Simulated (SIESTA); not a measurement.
SIESTA run on the (100) slab of AgCl (cut from a parent of space group no. 225; 4 atoms in the cell): self-consistent single point.

Computed with GGA PBE, numerical atomic orbitals TZP, PseudoDojo PBE standard norm-conserving potentials (rewritten from UPF to PSML) in SIESTA.

```yaml
crystal:
  lattice:
    - [3.90482, 0.00000, 0.00000]
    - [-3.90482, 3.90482, 0.00000]
    - [0.00000, 0.00000, 16.76120]
  atoms:
    - { symbol: Ag, position: [0.00000, 0.00000, 0.58237] }
    - { symbol: Ag, position: [0.00000, 0.50000, 0.41763] }
    - { symbol: Cl, position: [0.00000, 0.00000, 0.41763] }
    - { symbol: Cl, position: [0.00000, 0.50000, 0.58237] }
```

Reference input (self-consistent single point, DFT, GGA PBE, numerical atomic orbitals TZP, PseudoDojo PBE standard norm-conserving potentials (rewritten from UPF to PSML)): XC.functional = GGA; XC.authors = PBE; potentials = PseudoDojo PBE standard; PAO.BasisSize = TZP; PAO.EnergyShift = 0.01 Ry; MeshCutoff = 300 Ry; kgrid.MonkhorstPack = 4 4 1; OccupationFunction = FD; ElectronicTemperature = 0.02 eV; MaxSCFIterations = 150; SCF.Mixer.Method = Pulay; SCF.Mixer.Weight = 0.2. This run's input differs from it in these lines:

```diff
@@ -30,4 +30,4 @@
 %block kgrid.MonkhorstPack
-    4   0   0  0.0
-    0   4   0  0.0
+    7   0   0  0.0
+    0   7   0  0.0
     0   0   1  0.0
```

The program printed (abridged):

```
        iscf     Eharris(eV)        E_KS(eV)     FreeEng(eV)     dDmax    Ef(eV) dHmax(eV)
   scf:    1    -9312.670760    -9319.586819    -9319.589677  0.844541 -1.819144 14.013377
   scf:    2    -9329.985247    -9325.667378    -9325.667378  0.459036 -3.001331  5.431063
   scf:    3    -9327.262873    -9326.689281    -9326.689281  0.261833 -3.706484  0.934253
   scf:    4    -9326.742261    -9326.720592    -9326.720592  0.043230 -3.433853  0.257745
   scf:    5    -9326.730323    -9326.726741    -9326.726741  0.020917 -3.516336  0.052828
   [... 4 lines left out ...]
   scf:   10    -9326.726976    -9326.726976    -9326.726976  0.000059 -3.537515  0.000102
   scf:   11    -9326.726976    -9326.726976    -9326.726976  0.000033 -3.537543  0.000064
   scf:   12    -9326.726976    -9326.726976    -9326.726976  0.000024 -3.537569  0.000011
   scf:   13    -9326.726976    -9326.726976    -9326.726976  0.000002 -3.537572  0.000008
SCF Convergence by DM+H criterion
max |DM_out - DM_in|         :     0.0000018824
max |H_out - H_in|      (eV) :     0.0000084058
SCF cycle converged after 13 iterations

Using DM_out to compute the final energy and forces

siesta: E_KS(eV) =            -9326.7270

siesta: E_KS - E_eggbox =     -9326.7270

siesta: Atomic forces (eV/Ang):
     1   -0.000000    0.000000   -0.428830
     2   -0.000000    0.000000    0.428830
     3    0.000000    0.000000   -0.181659
     4    0.000000   -0.000000    0.181659
   Tot   -0.000000    0.000000    0.000000
   Max    0.428830
   Res    0.190129    sqrt( Sum f_i^2 / 3N )
   Max    0.428830    constrained

Stress tensor Voigt[x,y,z,yz,xz,xy] (kbar):       21.20       21.29        4.18        0.00       -0.00       -0.04
(Free)E + p*V (eV/cell)    -9329.2084
   [... lines left out ...]
siesta: FreeEng =     -9326.726976
   [... lines left out ...]

siesta: Cell volume =        255.568365 Ang**3

siesta: Pressure (static):
siesta:                Solid            Molecule  Units
siesta:          -0.00010575         -0.00009605  Ry/Bohr**3
siesta:          -0.00970944         -0.00881928  eV/Ang**3
siesta:         -15.55623607        -14.13004245  kBar

siesta: Electric dipole (a.u.)  =    0.000000    0.000000    0.000000
siesta: Electric dipole (Debye) =    0.000000    0.000000    0.000000
```

The run converged in 13 iterations. Against the reference run the free energy goes down by 2.9 meV/atom, the largest force hardly changes (0.433 to 0.429 eV/Å) and the gap on the mesh goes from 1.341 to 1.407 eV.

The starting cell has typed, rounded lattice constants, without a prior relaxation at this level. The slab is cut from that crystal, and its faces are unrelaxed. Its lattice was rescaled by up to half a per cent. Spin polarisation is off, though cut faces can carry moments; a gap of a slab can lie between surface states. Values carry the incompleteness of an atom-centred basis. Another mesh or the band path of this cell gives a smaller gap, so this value is not converged in the mesh.

Cost on one core of a shared machine: roughly 30 s.
